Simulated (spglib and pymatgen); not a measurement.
## K$_{4}$Fe$_{2}$O$_{5}$: one structure

An unreduced description of a crystal follows.

```xyz
22
Lattice="-2.9938 -0.0808 5.6358 10.3717 1.0618 1.0648 -10.9533 4.8445 -1.2891" Properties=species:S:1:pos:R:3 pbc="T T T"
Fe     2.2250     3.1505     4.4371
Fe     0.3471     4.2223     1.2597
Fe    -1.3072     1.0691     1.1472
Fe    -6.4923     5.2420     3.4848
K     -1.0825     2.9554     4.0595
K     -3.0389     3.9172     0.8877
K     -9.8700     4.8529     3.1160
K      2.0705     1.4582     1.5160
K     -4.7606     2.3939     3.7443
K     -6.7170     3.3557     0.5725
K     -3.2130     5.7238     3.8515
K      5.7851     1.6491     1.8453
O     -2.6144     1.7017     2.2511
O     -0.2959     2.5717     0.4627
O     -5.1851     4.6094     2.3809
O      1.0580     2.3603     5.5950
O      5.2658     1.2238     6.3108
O      3.5147     1.8267     3.8599
O     -0.9425     5.5462     1.8369
O      1.2861     3.6864     2.8484
O     -8.8575     3.9508    -0.9630
O     -7.5036     3.7394     4.1693
```

Question: Reduce this cell to its standard setting and name the space group.

Answer: Monoclinic, point group 2/m, Pearson symbol mP22; the primitive cell holds 22 atoms. Sites, in one of the equivalent choices of origin:

Space group P2₁/c (No. 14); a = 6.382 Å, b = 5.939 Å, c = 10.015 Å, α = γ = 90.00°, β = 104.12°

```
atom  site  symmetry       x       y       z
----  ----  --------  ------  ------  ------
K       4e         1  0.2690  0.3776  0.0172
K       4e         1  0.0943  0.5910  0.3364
Fe      4e         1  0.5923  0.3847  0.3444
O       4e         1  0.3917  0.1454  0.2698
O       4e         1  0.1379  0.7642  0.0974
O       2b        -1  0.5000  0.5000  0.5000
```

Structure: Materials Project mp-553960, relaxed with DFT. (spglib and pymatgen; tolerance 0.01 Å.)
